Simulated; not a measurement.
Band structure of the (001) slab of MnAs (cut from a parent of space group no. 194; 8 atoms in the cell).

```xyz
8
Lattice="3.5262 0.0000 0.0000 -1.7631 3.0538 0.0000 0.0000 0.0000 26.4498" Properties=species:S:1:pos:R:3 pbc="T T T"
Mn     0.0000     2.0358    18.4498
Mn     1.7631     1.0179    12.4785
Mn     1.7631     1.0179    15.4641
Mn     0.0000     2.0358     9.4928
As     0.0000     0.0000    16.9569
As     0.0000     0.0000    10.9857
As     0.0000     2.0358    13.9713
As     1.7631     1.0179     8.0000
```
Moments meant for the start (each program seeds them in its own way; μB, in the order of the atoms Mn Mn Mn Mn As As As As): 4.0 4.0 4.0 4.0 0.0 0.0 0.0 0.0.

Level of theory: PBE, PAW files (plane waves).

Settings: basis.ecutwfc = 420 eV; kpoints.mp_grid.grid = 6 6 1; hamiltonian.xc = pbe; hamiltonian.pseudopotentials = {kind: paw} (the program's default PAW files); magnetization.spin_polarized = true; scf.occupations.method = cold; scf.occupations.width = 0.272 eV; kpoints.band_path.path = [[0.0, 0.0, 0.0], [0.5, 0.0, 0.0], [0.33333333, 0.33333333, 0.0], [0.0, 0.0, 0.0]]; kpoints.band_path.npoints = 16.

The starting cell was generated: these elements placed on a structure prototype, without a prior relaxation; it need not be a known phase or ordering of this composition. The slab is cut from that crystal, and its faces are unrelaxed. Its lattice was rescaled in the plane by a random factor within 2.5 % of one. The magnetic order is the one reached from the typed start; others were not searched systematically. The two faces of this cut differ, and no dipole correction was used.

These are the values that this program gave, and no reference: magnetic slabs can end in a higher state.

Levels in eV from the Fermi level, bands 63 to 70 of the first spin channel:
```csv
point,63,64,65,66,67,68,69,70
Γ,-1.06,-0.28,0.63,1.51,1.51,2.26,2.26,2.98
M,-1.59,-1.53,-1.26,-0.94,0.08,0.30,0.50,1.41
K,-1.51,-1.51,-1.25,-1.06,-0.70,-0.42,0.49,0.72
```

Bands cross the Fermi level along this path, so the cell is metallic at this level.

The net moment of the cell came out as 12.67 μB.

Keys are those of the program.
